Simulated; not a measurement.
# A defect in a wire: armchair SiC nanoribbon (N = 4, H edges), N in place of one edge or surface C

Wanted: the relaxed defect and the transmission past it, beside the channels of the perfect wire.

Calculated with an electronic-structure code; DFT PBE, plane waves, PAW; relaxation of a wire's period, in the first sound run; inputs show where later runs differ.

### 1. Starting point

The cell holds 12 atoms: 4 Si, 4 C and 4 H. Its edges and angles: a = 14.110 Å, b = 7.000 Å, c = 5.370 Å, α = 90.0°, β = 90.0°, γ = 90.0°. Vacuum lies along a and b. The structure's axis is c.

### 2. The relaxed wire

Band widths follow the bond lengths, so the wire is relaxed first. The atoms and the third cell vector are free; the box across stays fixed as vacuum. A Fermi-Dirac smearing is set since the result may be a metal. The pressure printed is a third of the stress's trace over the whole box, vacuum included; only the stress along the axis is relaxed.

input.yaml

```yaml
crystal:
  lattice:
    - [14.11, 0.0, 0.0]
    - [0.0, 7.0, 0.0]
    - [0.0, 0.0, 5.37]
  atoms:
    - { symbol: Si, position: [0.335205958, 0.5, 0.0] }
    - { symbol: Si, position: [0.554934587, 0.5, 0.0] }
    - { symbol: C, position: [0.335205958, 0.5, 0.333333333] }
    - { symbol: C, position: [0.554934587, 0.5, 0.333333333] }
    - { symbol: H, position: [0.751953832, 0.5, 0.367783985] }
    - { symbol: H, position: [0.269532877, 0.5, 0.432960894] }
    - { symbol: Si, position: [0.445070273, 0.5, 0.5] }
    - { symbol: Si, position: [0.664798901, 0.5, 0.5] }
    - { symbol: C, position: [0.445070273, 0.5, 0.833333333] }
    - { symbol: C, position: [0.664798901, 0.5, 0.833333333] }
    - { symbol: H, position: [0.248051028, 0.5, 0.867783985] }
    - { symbol: H, position: [0.730471983, 0.5, 0.932960894] }
kpoints:
  mp_grid: { grid: [1, 1, 15] }
scf:
  occupations: { method: fermi_dirac, width: 0.05 }
hamiltonian:
  xc: pbe
relax:
  cell: { fix: [a, b, alpha, beta, gamma] }
  max_steps: 60
```

The run is started by

```
$ dft run input.yaml --threads 8 --pin off --max-ram 16384MiB --backend cpu --events-out ev --progress --plain --runs-dir out
```

Numbers of over 12 decimals in the logs are rounded to 6 here.

Log:

```text
Engine: dft, aarch64-unknown-linux-gnu
Pseudopotentials: kind: paw
Pseudopotential: Si, paw, valence charge 4, recommended cutoff 420 eV (normal), Si.paw
Pseudopotential: C, paw, valence charge 4, recommended cutoff 420 eV (normal), C.paw
Pseudopotential: H, paw, valence charge 1, recommended cutoff 420 eV (normal), H.paw
Functional definition: PBE
  parameter kappa = 0.804
  parameter beta = 0.066725
  exchange = pbe_x(kappa = kappa, mu = beta*pi^2/3)
  correlation = pbe_c(beta = beta)
Crystal: 12 atoms, lattice volume = 530.395 Å³
Basis set: ecut = 420 eV, 10377 PW (Γ), exchange–correlation on 192×96×72 points (8 copies of the dense FFT grid, shifted against one another)
Bands: 30, of which v1, the nominal top of the filled ones, is band 18 counted from 1 (17 counted from 0)
Symmetry: 4 space group operations
Space group: Pmc21 (ITA 26), of the structure as read, at distance tolerance 8.1e-5 Å
k-points: 8 of 15 (time reversal used)
Non-local potential: Si, projectors of the file, l = 0: 2, l = 1: 2, l = 2: 2
Non-local potential: C, projectors of the file, l = 0: 2, l = 1: 2, l = 2: 1
Non-local potential: H, projectors of the file, l = 0: 2, l = 1: 1
PAW form: soft (Blöchl's): semilocal exchange-correlation on the pseudo side does not see the compensation charge
PAW one-centre angular grid: Si, 110 points (default); XC on 64 Gauss nodes
PAW one-centre angular grid: C, 110 points (default); XC on 64 Gauss nodes
PAW one-centre angular grid: H, 110 points (default); XC on 64 Gauss nodes
Initial density: superposition of atomic densities (neutral atoms: chi_scale 0, normalization atom), corrected by the library's trained network
Initial wavefunctions: pseudopotential atomic-orbital guess
Functional: x = pbe(κ = 0.804, μ = 0.219515), c = pbe(β = 0.066725)
SCF iter   1: F=—  HF=-3606.850617 eV  |F-HF|=—  |Δ(HF+E_count)|=         —  Δρ=1.90e-3  dr2=2.77e-2  ethr=1.77e-3  ⟨swp⟩=8.0  Hψ=1485  notcnv=0  defer=9
preconditioner: auto → Resta (q_TF=auto, 1.743 Å⁻¹)  ε∞=1.9  [insulator: Δε(μ)=2.308 eV  Ē_g=10.128 eV  σ=0.050 eV  W_gap=1.00  n_scr=50 (ndim 8)  ℏωp=9.7 eV  f_vac=0.605  D(μ)=0.00/eV (n_scr^D=0)  ε∞_Penn≈1.9  vacuum switching on, ρ_ref=7.4e-3 e/Å³]
SCF iter   2: F=—  HF=-3606.861299 eV  |F-HF|=—  |Δ(HF+E_count)|=   1.07e-2  Δρ=1.03e-3  dr2=7.40e-3  ethr=7.70e-5  ⟨swp⟩=2.1  Hψ=435  notcnv=0  defer=44
SCF iter   3: F=—  HF=-3606.865563 eV  |F-HF|=—  |Δ(HF+E_count)|=   4.26e-3  Δρ=5.45e-4  dr2=2.55e-3  ethr=2.06e-5  ⟨swp⟩=2.2  Hψ=374  notcnv=0  defer=44
SCF iter   4: F=—  HF=-3606.866307 eV  |F-HF|=—  |Δ(HF+E_count)|=   7.44e-4  Δρ=1.08e-4  dr2=8.21e-5  ethr=7.07e-6  ⟨swp⟩=2.9  Hψ=390  notcnv=0  defer=44
SCF iter   5: F=—  HF=-3606.866762 eV  |F-HF|=—  |Δ(HF+E_count)|=   4.55e-4  Δρ=4.12e-5  dr2=9.03e-6  ethr=2.28e-7  ⟨swp⟩=2.9  Hψ=383  notcnv=0  defer=44
SCF iter   6: F=—  HF=-3606.866768 eV  |F-HF|=—  |Δ(HF+E_count)|=   6.06e-6  Δρ=1.36e-5  dr2=1.22e-6  ethr=2.51e-8  ⟨swp⟩=2.2  Hψ=327  notcnv=0  defer=44
SCF iter   7: F=—  HF=-3606.866768 eV  |F-HF|=—  |Δ(HF+E_count)|=   8.68e-7  Δρ=5.06e-6  dr2=1.87e-7  ethr=3.38e-9  ⟨swp⟩=2.0  Hψ=340  notcnv=0  defer=44
SCF iter   8: F=-3606.866769 eV  HF=-3606.866768 eV  |F-HF|=1.75e-8  |Δ(HF+E_count)|=   3.14e-8  Δρ=1.17e-6  dr2=4.27e-9  ethr=2.78e-10  ⟨swp⟩=5.0  Hψ=778  notcnv=0
SCF 1 converged in 8 iterations: F = -3606.866769 eV  dr2 = 4.27e-9
  greatest PAW one-centre occupation: 0.652 electrons in one spin orbital (limit 2), on the C atom at site 9 (counted from 0), in its partial waves of l = 0
relax step   1: F+E_penalty+E_count = -3606.86676850 eV  Δ(F+E_penalty+E_count) = +0.000e0 eV  max|allowed force component| = 1.905e0 eV/Å  Δτ_max = 0.0000 Å  P = +0.163 GPa  Ω = 530.395 Å³  fix = [a, b, alpha, beta, gamma]  reactions: a +0.550, b +0.262 GPa  (8 SCF iters, dr2 threshold 1.00e-7 eV, accepted)
Crystal: 12 atoms, lattice volume = 533.774 Å³
Basis set: ecut = 420 eV, 10423 PW (Γ), exchange–correlation on 192×96×72 points (8 copies of the dense FFT grid, shifted against one another)
Initial density: handed on by an earlier stage of this run
Initial wavefunctions: those handed on with the density
iter 1 solved again at ethr=7.78e-5 eV; its pass at ethr=3.10e-3 eV (dr2=2.80e-2 eV) is discarded
SCF iter   1: F=—  HF=-3607.049853 eV  |F-HF|=—  |Δ(HF+E_count)|=         —  Δρ=2.85e-3  dr2=2.83e-2  ethr=7.78e-5  ⟨swp⟩=3.0  Hψ=1429  notcnv=0
preconditioner: auto → Resta (q_TF=auto, 1.741 Å⁻¹)  ε∞=1.9  [insulator: Δε(μ)=2.393 eV  Ē_g=10.110 eV  σ=0.050 eV  W_gap=1.00  n_scr=50 (ndim 8)  ℏωp=9.6 eV  f_vac=0.607  D(μ)=0.00/eV (n_scr^D=0)  ε∞_Penn≈1.9  vacuum switching on, ρ_ref=7.4e-3 e/Å³]
SCF iter   2: F=—  HF=-3607.044730 eV  |F-HF|=—  |Δ(HF+E_count)|=   5.12e-3  Δρ=1.31e-3  dr2=5.42e-3  ethr=7.78e-5  ⟨swp⟩=2.0  Hψ=354  notcnv=0
SCF iter   3: F=—  HF=-3607.044496 eV  |F-HF|=—  |Δ(HF+E_count)|=   2.34e-4  Δρ=4.23e-4  dr2=1.29e-3  ethr=1.51e-5  ⟨swp⟩=3.0  Hψ=414  notcnv=0
SCF iter   4: F=—  HF=-3607.044284 eV  |F-HF|=—  |Δ(HF+E_count)|=   2.12e-4  Δρ=1.29e-4  dr2=1.20e-4  ethr=3.59e-6  ⟨swp⟩=2.2  Hψ=362  notcnv=0
SCF iter   5: F=—  HF=-3607.044694 eV  |F-HF|=—  |Δ(HF+E_count)|=   4.10e-4  Δρ=2.94e-5  dr2=4.28e-6  ethr=3.35e-7  ⟨swp⟩=2.2  Hψ=341  notcnv=0
SCF iter   6: F=-3607.044696 eV  HF=-3607.044696 eV  |F-HF|=2.98e-7  |Δ(HF+E_count)|=   2.23e-6  Δρ=1.08e-5  dr2=6.58e-7  ethr=3.33e-9  ⟨swp⟩=5.0  Hψ=816  notcnv=0
SCF 2 converged in 6 iterations: F = -3607.044696 eV  dr2 = 6.58e-7
relax step   2: F+E_penalty+E_count = -3607.04469573 eV  Δ(F+E_penalty+E_count) = -1.779e-1 eV  max|allowed force component| = 7.860e-1 eV/Å  Δτ_max = 0.0513 Å  P = +0.033 GPa  Ω = 533.774 Å³  energy of the carried Pulay correction = -1.236e-3 eV  fix = [a, b, alpha, beta, gamma]  reactions: a +0.191, b +0.252 GPa  (6 SCF iters, dr2 threshold 1.20e-6 eV, accepted)
Crystal: 12 atoms, lattice volume = 534.682 Å³
Basis set: ecut = 420 eV, 10451 PW (Γ), exchange–correlation on 192×96×72 points (8 copies of the dense FFT grid, shifted against one another)
iter 1 solved again at ethr=3.98e-5 eV; its pass at ethr=3.10e-3 eV (dr2=1.43e-2 eV) is discarded
SCF iter   1: F=—  HF=-3607.080158 eV  |F-HF|=—  |Δ(HF+E_count)|=         —  Δρ=1.95e-3  dr2=1.48e-2  ethr=3.98e-5  ⟨swp⟩=3.4  Hψ=1210  notcnv=0
preconditioner: auto → Resta (q_TF=auto, 1.740 Å⁻¹)  ε∞=1.9  [insulator: Δε(μ)=2.495 eV  Ē_g=10.145 eV  σ=0.050 eV  W_gap=1.00  n_scr=50 (ndim 8)  ℏωp=9.6 eV  f_vac=0.606  D(μ)=0.00/eV (n_scr^D=0)  ε∞_Penn≈1.9  vacuum switching on, ρ_ref=7.5e-3 e/Å³]
SCF iter   2: F=—  HF=-3607.077399 eV  |F-HF|=—  |Δ(HF+E_count)|=   2.76e-3  Δρ=8.30e-4  dr2=2.47e-3  ethr=3.98e-5  ⟨swp⟩=2.0  Hψ=340  notcnv=0
SCF iter   3: F=—  HF=-3607.077267 eV  |F-HF|=—  |Δ(HF+E_count)|=   1.31e-4  Δρ=4.12e-4  dr2=7.12e-4  ethr=6.86e-6  ⟨swp⟩=2.0  Hψ=347  notcnv=0
SCF iter   4: F=—  HF=-3607.077622 eV  |F-HF|=—  |Δ(HF+E_count)|=   3.55e-4  Δρ=9.68e-5  dr2=4.17e-5  ethr=1.98e-6  ⟨swp⟩=2.2  Hψ=363  notcnv=0
SCF iter   5: F=—  HF=-3607.077627 eV  |F-HF|=—  |Δ(HF+E_count)|=   4.57e-6  Δρ=2.45e-5  dr2=3.46e-6  ethr=1.16e-7  ⟨swp⟩=2.5  Hψ=395  notcnv=0
SCF iter   6: F=-3607.077627 eV  HF=-3607.077627 eV  |F-HF|=7.19e-8  |Δ(HF+E_count)|=   6.49e-8  Δρ=8.75e-6  dr2=3.77e-7  ethr=3.33e-9  ⟨swp⟩=5.0  Hψ=787  notcnv=0
SCF 3 converged in 6 iterations: F = -3607.077627 eV  dr2 = 3.77e-7
  greatest PAW one-centre occupation: 0.654 electrons in one spin orbital (limit 2), on the C atom at site 2 (counted from 0), in its partial waves of l = 0
relax step   3: F+E_penalty+E_count = -3607.07762691 eV  Δ(F+E_penalty+E_count) = -3.293e-2 eV  max|allowed force component| = 8.181e-2 eV/Å  Δτ_max = 0.0297 Å  P = +0.112 GPa  Ω = 534.682 Å³  energy of the carried Pulay correction = -1.567e-3 eV  fix = [a, b, alpha, beta, gamma]  reactions: a +0.039, b +0.246 GPa  (6 SCF iters, dr2 threshold 1.20e-6 eV, accepted)
[...]
relax step   4: F+E_penalty+E_count = -3607.07815633 eV  Δ(F+E_penalty+E_count) = -5.294e-4 eV  max|allowed force component| = 1.563e-2 eV/Å  Δτ_max = 0.0037 Å  P = +0.083 GPa  Ω = 534.710 Å³  energy of the carried Pulay correction = -1.577e-3 eV  fix = [a, b, alpha, beta, gamma]  reactions: a +0.003, b +0.246 GPa  (5 SCF iters, dr2 threshold 4.18e-7 eV, accepted)
[...]
relax step   5: F+E_penalty+E_count = -3607.07819490 eV  Δ(F+E_penalty+E_count) = -3.857e-5 eV  max|allowed force component| = 2.198e-3 eV/Å  Δτ_max = 0.0034 Å  P = +0.082 GPa  Ω = 534.748 Å³  energy of the carried Pulay correction = -1.591e-3 eV  fix = [a, b, alpha, beta, gamma]  reactions: a +0.000, b +0.246 GPa  (5 SCF iters, dr2 threshold 1.53e-8 eV, accepted)
Basis set: ecut = 420 eV, 10451 PW (Γ), exchange–correlation on 192×96×80 points (8 copies of the dense FFT grid, shifted against one another)
Initial wavefunctions: pseudopotential atomic-orbital guess (no wavefunctions were taken with the density)
iter 1 solved again at ethr=2.29e-6 eV; its pass at ethr=3.10e-3 eV (dr2=8.25e-4 eV) is discarded
SCF iter   1: F=—  HF=-3607.079186 eV  |F-HF|=—  |Δ(HF+E_count)|=         —  Δρ=3.69e-5  dr2=4.01e-7  ethr=2.29e-6  ⟨swp⟩=4.2  Hψ=2157  notcnv=0
eigensolver tolerance schedule: the retry pair's looser diagonalisation over-reported the residual by 2053.84 of it (diagonalisation noise at an unbounded share of the residual, at the tolerance the schedule requests for it); recorded, not acted on — ethr = c·dr2/N_el stays at c = 1.0e-1
preconditioner: auto → Resta (q_TF=auto, 1.740 Å⁻¹)  ε∞=1.9  [insulator: Δε(μ)=2.478 eV  Ē_g=10.141 eV  σ=0.050 eV  W_gap=1.00  n_scr=50 (ndim 8)  ℏωp=9.6 eV  f_vac=0.605  D(μ)=0.00/eV (n_scr^D=0)  ε∞_Penn≈1.9  vacuum switching on, ρ_ref=7.5e-3 e/Å³]
SCF iter   2: F=—  HF=-3607.079640 eV  |F-HF|=—  |Δ(HF+E_count)|=   4.55e-4  Δρ=1.85e-5  dr2=9.34e-8  ethr=1.12e-9  ⟨swp⟩=3.4  Hψ=504  notcnv=0
SCF iter   3: F=—  HF=-3607.079869 eV  |F-HF|=—  |Δ(HF+E_count)|=   2.29e-4  Δρ=2.14e-6  dr2=1.08e-8  ethr=2.59e-10  ⟨swp⟩=2.5  Hψ=416  notcnv=0
SCF iter   4: F=—  HF=-3607.079873 eV  |F-HF|=—  |Δ(HF+E_count)|=   3.60e-6  Δρ=8.23e-7  dr2=3.14e-9  ethr=3.01e-11  ⟨swp⟩=2.0  Hψ=384  notcnv=0
SCF iter   5: F=—  HF=-3607.079873 eV  |F-HF|=—  |Δ(HF+E_count)|=   4.12e-7  Δρ=2.16e-7  dr2=2.28e-10  ethr=8.73e-12  ⟨swp⟩=2.0  Hψ=384  notcnv=0
SCF iter   6: F=-3607.079873 eV  HF=-3607.079873 eV  |F-HF|=3.96e-10  |Δ(HF+E_count)|=   2.43e-9  Δρ=9.69e-8  dr2=5.64e-11  ethr=1.00e-12  ⟨swp⟩=5.0  Hψ=777  notcnv=0
SCF 6 converged in 6 iterations: F = -3607.079873 eV  dr2 = 5.64e-11
relax step   6: F+E_penalty+E_count = -3607.07987344 eV  Δ(F+E_penalty+E_count) = -1.679e-3 eV  max|allowed force component| = 2.430e-3 eV/Å  Δτ_max = 0.0000 Å  P = +0.085 GPa  Ω = 534.748 Å³  fix = [a, b, alpha, beta, gamma]  reactions: a -0.001, b +0.249 GPa  stress off target by 7.43e-3 GPa on what of the cell is left free  SCF on the basis re-selected at this cell (its energy is not comparable with the rows above)  (6 SCF iters)
basis re-selected at this cell: Δ(F+E_penalty+E_count) = -1.679e-3 eV, ΔP = +0.003 GPa vs the last step (what re-selecting the basis moved, of the pressure what is left beyond the Pulay correction that the steps carried, after the strain that the cell walked since its last selection, with what the two solves' SCF thresholds leave and, on support functions, any second-order correction that the steps lacked; it is no measure of the basis error at this ecutwfc). The dense FFT grid was sized anew with the basis: this SCF ran on 96×48×40 points, the steps before it on 96×48×36, so part of this shift can come from that change (see relax.cell in the input reference). [rest of the remark cut]
SCF converged after 6 iterations
Free energy (F): -3607.079873 eV
Harris-Foulkes:  -3607.079873 eV  (|F-HF|=3.96e-10)
Internal energy: -3607.079873 eV  (E = F + TS)
E sigma→0 (E₀):  -3607.079873 eV
Fermi energy:    -1.334856 eV
--- Per-component energies (eV) ---
  E_band       = -290.278302
  E_kinetic    = 577.101263
  E_local      = -4077.771438  (includes V_loc(G=0)·N_el)
  E_nonlocal   = 218.181465
  E_hartree    = 1750.193775
  E_xc         = -447.396591
  E_vxc        = -468.819272  (∫ρ·V_xc dr)
  E_paw        = -2450.477107  (= ΣΔE_a)
  E_vpaw       = -39.353143  (= ΣTr[D̂ρ^β])
  E_aug_tail   = -0.005087  (compensation charges beyond the density's cutoff)
  E_ewald      = 823.093847
  E_smearing   = -0.000000  (= −TS)
  E_closure    = -0.000000  (closes the sum)
  Σ components = -3607.079873   (vs F -3607.079873, Δ=0.00e0)
--- Forces (eV/Å), atoms counted from 1 ---
  atom   1  Si     0.00030636    -0.00000000    -0.00242935
  atom   2  Si     0.00064484     0.00000000     0.00142669
  atom   3  C     -0.00078407     0.00000000     0.00138254
  atom   4  C     -0.00122310    -0.00000000    -0.00110383
  atom   5  H     -0.00082407     0.00000000     0.00180488
  atom   6  H     -0.00041004    -0.00000000    -0.00107852
  atom   7  Si    -0.00064484     0.00000000     0.00142669
  atom   8  Si    -0.00030636    -0.00000000    -0.00242935
  atom   9  C      0.00122310    -0.00000000    -0.00110383
  atom  10  C      0.00078407     0.00000000     0.00138254
  atom  11  H      0.00082407     0.00000000     0.00180488
  atom  12  H      0.00041004    -0.00000000    -0.00107852
  max |Σ_I F_I| component: 4.83e-6 eV/Å
--- Stress (GPa, compression-positive) ---
       -0.001285       0.000000       0.000000
        0.000000       0.248756       0.000000
        0.000000       0.000000       0.007435
  P = ⅓ Tr σ = 0.0850 GPa (0.850 kbar)
--- Relaxed structure (5 steps of the walk, 5 accepted, 1 SCFs on fresh bases) ---
  F+E_penalty+E_count = -3607.07987344 eV   max|allowed force component| = 2.430e-3 eV/Å   (the final SCF, on the basis selected at the relaxed cell)
  cell:  # Å, volume = 534.7478 Å³
    - [14.11, 0, 0]
    - [0, 7.0, 0]
    - [0, 0, 5.414071]
  atoms:
    - { symbol: Si, position: [0.340057, 0.5, 0.00844393] }
    - { symbol: Si, position: [0.556306, 0.5, 0.0012451] }
    - { symbol: C, position: [0.336153, 0.5, 0.330755] }
    - { symbol: C, position: [0.553442, 0.5, 0.332839] }
    - { symbol: H, position: [0.751505, 0.5, 0.370631] }
    - { symbol: H, position: [0.267523, 0.5, 0.423498] }
    - { symbol: Si, position: [0.443694, 0.5, 0.501245] }
    - { symbol: Si, position: [0.659943, 0.5, 0.508444] }
    - { symbol: C, position: [0.446558, 0.5, 0.832839] }
    - { symbol: C, position: [0.663847, 0.5, 0.830755] }
    - { symbol: H, position: [0.248495, 0.5, 0.870631] }
    - { symbol: H, position: [0.732477, 0.5, 0.923498] }
```

Run time: 7.8 s. Hardware: 8 threads of Arm Neoverse V2, shared host; peak memory 0.98 GiB.

Step by step:

| step | energy less that of the first step (eV) | largest force component (eV/Å) | pressure (GPa) | volume (Å³) |
| --- | --- | --- | --- | --- |
| 1 | 0.0000 | 1.9050 | 0.16 | 530.39 |
| 2 | -0.1779 | 0.7860 | 0.03 | 533.77 |
| 3 | -0.2109 | 0.0818 | 0.11 | 534.68 |
| 4 | -0.2114 | 0.0156 | 0.08 | 534.71 |
| 5 | -0.2114 | 0.0022 | 0.08 | 534.75 |
| 6* | -0.2131 | 0.0024 | 0.08 | 534.75 |

Relaxation steps marked * repeat the geometry before them on a plane-wave basis chosen anew for their cell, so energy and pressure can jump there.

Forces are held to the 4 operations that the run works with; a distortion that breaks them can't arise in this run.

| cell as run | before | after | change |
| --- | --- | --- | --- |
| c (Å) | 5.370 | 5.414 | +0.8 % |

The atoms that moved most (Å, along periodic axes as changes of fractional coordinates times the final cell, across vacuum about the mean position):

| atom | dx | dy | dz | length |
| --- | --- | --- | --- | --- |
| Si1 | 0.068 | 0.000 | 0.046 | 0.082 |
| Si8 | -0.068 | 0.000 | 0.046 | 0.082 |
| H6 | -0.028 | 0.000 | -0.051 | 0.059 |
| H12 | 0.028 | 0.000 | -0.051 | 0.059 |
| C4 | -0.021 | 0.000 | -0.003 | 0.021 |
| C9 | 0.021 | 0.000 | -0.003 | 0.021 |
| Si7 | -0.019 | 0.000 | 0.007 | 0.021 |
| Si2 | 0.019 | 0.000 | 0.007 | 0.021 |

Numbers from this step:

* cell length along the wire: 5.414 Å

The cell's length comes to 5.414 Å with spin left out.

[end of part 1 of 5]

[Logs are printed without paths, hosts, clocks, repeated set-up lines and the standing remarks that a program may print on its own settings, such as how far it seeks lower states.]

[Hosts, paths, dates, database ids (printed as entryN), source tags and the programs' standing remarks are cut or masked in the printed files.]
